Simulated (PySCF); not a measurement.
Gas-phase reaction: 2 GaCl + Ga2H6 ⇌ 2 GaH + 2 GaH2Cl

Computed with PySCF and rigid-rotor harmonic-oscillator thermochemistry at 1 bar. † marks an energy on the PBE0/def2-TZVP geometry and frequencies; other levels use their own. MP2 and CCSD(T) freeze the core. 6-31G* has spherical d functions here. All species are closed-shell singlets. B3LYP is the form with VWN-RPA correlation. Ga: all electrons, no relativistic terms. Ga2H6, GaH, GaH2Cl: computed as isolated molecules; such fragments, hydroxides, amides, oligomers or adducts are transient or little studied in the gas. MP2 isn't extrapolated to the basis-set limit; its ΔH°(298 K) is 241.7 kJ in def2-SVP and 267.2 kJ in def2-TZVPP. CCSD(T) isn't extrapolated to the basis-set limit; its ΔH°(298 K) is 235.7 kJ in def2-SVP and 257.7 kJ in def2-TZVPP. The harmonic model lacks anharmonicity and excited electronic states, which grow with temperature; levels with a mode under 35 cm⁻¹ are left out.

| level | ΔE electronic, kJ | ΔH°(298 K), kJ | ΔS°(298 K), J/K | ΔG°(800 K), kJ |
|---|---|---|---|---|
| B3LYP/def2-TZVP† | 262 | 245 | 151 | 124 |
| BLYP/def2-TZVP† | 261 | 243 | 151 | 122 |
| CCSD(T)/def2-SVP† | 253 | 236 | 151 | 115 |
| HF/6-31G* | 204 | 188 | 150 | 68 |
| HF/def2-TZVP† | 209 | 192 | 151 | 70 |
| MP2/def2-SVP† | 259 | 242 | 151 | 121 |
| PBE0/def2-QZVP† | 280 | 263 | 151 | 141 |
| LDA/def2-TZVP† | 338 | 321 | 151 | 200 |
| ωB97X-V/def2-TZVP† | 270 | 253 | 151 | 132 |
ΔH° is lowest at HF/6-31G* and highest at LDA/def2-TZVP†. No reference value is set beside these.
